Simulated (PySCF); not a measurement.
Gas-phase reaction: SiF2 + 2 Cl + SiCl4 ⇌ 2 SiCl3F

Method: PySCF energies plus ideal-gas RRHO corrections (1 bar). † marks an energy on the PBE0/def2-TZVP geometry and frequencies; other levels use their own. CCSD(T) freezes the core. 6-31G* has spherical d functions here. Open shells (unrestricted): Cl (multiplicity 2); the rest are closed-shell singlets. Spin-orbit splitting is ignored; it lowers the true energy and changes the entropy of Cl. B3LYP is the form with VWN-RPA correlation. CCSD(T) isn't extrapolated to the basis-set limit.

```tsv
level	ΔH°(298 K), kJ
B3LYP/def2-TZVP†	-696
CCSD(T)/def2-TZVPP†	-721
HF/6-31G*	-564
PBE/def2-SVP	-732
PBE0/def2-QZVP†	?
PBE0/def2-TZVP	?
r2SCAN/def2-TZVP†	?
LDA/def2-TZVP†	-850
ωB97X-V/def2-TZVP†	?
```

Q: Some entries are withheld; supply them.

A: 
- PBE0/def2-QZVP†, ΔH°(298 K), kJ: -744
- PBE0/def2-TZVP, ΔH°(298 K), kJ: -746
- r2SCAN/def2-TZVP†, ΔH°(298 K), kJ: -771
- ωB97X-V/def2-TZVP†, ΔH°(298 K), kJ: -752
